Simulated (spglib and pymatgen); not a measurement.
Cu(RhS2)2: cubic, a = 9.8001 Å, b = 9.8001 Å, c = 9.8001 Å, α = 90.00°, β = 90.00°, γ = 90.00°.

**Question.** Give the spacings of the planes (3 0 -2) and (2 -2 1) and the angle between them.

**Answer.** d(3 0 -2) = 2.718 Å, d(2 -2 1) = 3.267 Å, angle between normals 68.3°; both lie in the zone [-4 -7 -6].

**Question.** Give the spacings of the planes (-1 2 1) and (-1 3 -1) and the angle between them.

**Answer.** d(-1 2 1) = 4.001 Å, d(-1 3 -1) = 2.955 Å, angle between normals 42.4°; both lie in the zone [-5 -2 -1].

**Question.** Compute d for (0 3 -1) and (3 -2 -1) and their interplanar angle.

**Answer.** d(0 3 -1) = 3.099 Å, d(3 -2 -1) = 2.619 Å, angle between normals 115.0°; both lie in the zone [-5 -3 -9].

Structure: Materials Project mp-15613, relaxed with DFT. (spglib and pymatgen; tolerance 0.01 Å.)
